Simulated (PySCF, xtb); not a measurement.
AlF, SMILES [F][Al] (connectivity only; charge and spin as stated), neutral, multiplicity 1.

xtb 6.7.1 with GFN2-xTB at its own geometry gives an orbital gap of 2.83 eV and a dipole moment of 1.77 D.

Geometry: PBE0-D3(BJ)/def2-TZVPD.

**Question.** What does ωB97X/def2-TZVPD (PySCF) give? (An estimate is asked for; the answer gives what the named calculation found.)

**Answer.** gap 9.88 eV (levels -9.36 and 0.52 eV), dipole 1.41 D.
